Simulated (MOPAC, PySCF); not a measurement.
C₂H₃NO, SMILES `NC=C=O`, neutral singlet in the gas phase. 

Cartesian coordinates (Å):
```xyz
7

N     -1.1511     0.0016    -0.0445
C      0.1698     0.5621    -0.0277
C      1.2370    -0.2050     0.0603
O      2.1573    -0.9106     0.1389
H     -1.3915    -0.4909     0.8049
H     -1.3281    -0.5910    -0.8441
H      0.3066     1.6339    -0.0877
```
Charge 0, multiplicity 1.

All levels are single points at this geometry (B3LYP-D3(BJ)/def2-TZVP); Pople sets use spherical d functions. Orbital energies aren't observables, and empty levels follow the basis.

HF/STO-3G in PySCF gives HOMO (eV) = -7.21.

Task: Estimate the HOMO (eV) from each of these levels: B3LYP-D3(BJ)/def2-TZVP in PySCF; PBE-D3(BJ)/def2-TZVP in PySCF; B3LYP/3-21G in PySCF; B3LYP/6-311+G** in PySCF; B3LYP/6-31G* in PySCF; BP86/6-31G* in PySCF; M06-2X/6-31G* in PySCF; AM1 in MOPAC.

Result: 
```tsv
level	HOMO (eV)
B3LYP-D3(BJ)/def2-TZVP in PySCF	-6.61
PBE-D3(BJ)/def2-TZVP in PySCF	-5.55
B3LYP/3-21G in PySCF	-6.16
B3LYP/6-311+G** in PySCF	-6.69
B3LYP/6-31G* in PySCF	-6.24
BP86/6-31G* in PySCF	-5.28
M06-2X/6-31G* in PySCF	-7.76
AM1 in MOPAC	-9.34
```
